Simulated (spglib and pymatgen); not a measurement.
The cell below is in an arbitrary setting: basis, origin, orientation and order of atoms are not standard.

```
Ce2C3
1.0
    6.82360     2.51663     0.06283
    4.60782    -5.45230    -1.39261
    5.33919    -0.30187    -6.47564
C Ce
12 8
Direct
  0.95205   0.81155   0.99269
  0.99547   0.26813   0.03611
  0.03889   0.72471   0.49269
  0.20205   0.56155   0.49269
  0.28889   0.06155   0.44927
  0.45205   0.22471   0.28611
  0.99547   0.26813   0.19927
  0.49547   0.76813   0.78611
  0.53889   0.31155   0.69927
  0.78889   0.97471   0.99269
  0.49547   0.76813   0.94927
  0.70205   0.47471   0.53611
  0.14827   0.51813   0.24269
  0.24547   0.11533   0.74269
  0.24547   0.61533   0.74269
  0.34267   0.01813   0.14549
  0.64827   0.51813   0.24269
  0.74547   0.92093   0.33989
  0.74547   0.42093   0.83989
  0.84267   0.01813   0.64549
```

**Question.** Find the space group, the conventional cell and the occupied Wyckoff positions.

**Answer.** Cubic, point group -43m, Pearson symbol cI40; the primitive cell holds 20 atoms. Sites, in one of the equivalent choices of origin:

Space group I-43d (No. 220); a = 8.3983 Å, b = 8.3983 Å, c = 8.3983 Å, α = 90.00°, β = 90.00°, γ = 90.00°

| atom | site | symmetry | x | y | z |
|---|---|---|---|---|---|
| Ce | 16c | .3. | 0.2014 | 0.2014 | 0.2014 |
| C | 24d | 2.. | 0.0434 | 0.5000 | 0.2500 |

Structure: Materials Project mp-20181, relaxed with DFT. Worked out with spglib and pymatgen to 0.01 Å.
